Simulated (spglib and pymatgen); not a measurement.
La3Si2 structure problem

Space group P4/mbm (No. 127); a = 7.956 Å, b = 7.956 Å, c = 4.459 Å, α = 90.00°, β = 90.00°, γ = 90.00°

```tsv
atom	site	symmetry	x	y	z
La	4h	m.2m	0.1760	0.3240	0.5000
La	2a	4/m..	0.0000	0.0000	0.0000
Si	4g	m.2m	0.3910	0.1090	0.0000
```

List the strongest reflections for neutron radiation (λ = 1.5401 Å).

Simulated powder pattern, neutron, λ = 1.5401 Å (kinematic, ideal powder, no thermal factors, coherent scattering alone; the 30 strongest lines at most, above 1 %, up to 2θ = 90°):

```csv
2θ (°),I/Imax (%),hkl
25.00,12,(210)
25.46,12,(111)
30.07,77,(201)
31.78,19,(220)
32.15,100,(211)
35.65,49,(310)
40.41,31,(002)
40.85,10,(320)
47.04,23,(410)
51.55,22,(411)
52.30,15,(222)
52.91,36,(331)
54.97,46,(312)
58.81,11,(322)
63.05,43,(511)
63.71,28,(412)
66.61,13,(521)
67.16,20,(203)
67.25,9.1,(422)
68.32,28,(213)
68.72,13,(530)
70.07,9.2,(441)
78.99,22,(621)
80.68,11,(442)
81.68,12,(413)
82.77,20,(333)
82.85,21,(532)
85.01,14,(602)
87.38,10,(004)
89.60,16,(720)
```

The structure is the DFT-relaxed one (GGA, GGA+U or r2SCAN) of Materials Project entry mp-10162. (spglib and pymatgen; tolerance 0.01 Å.)
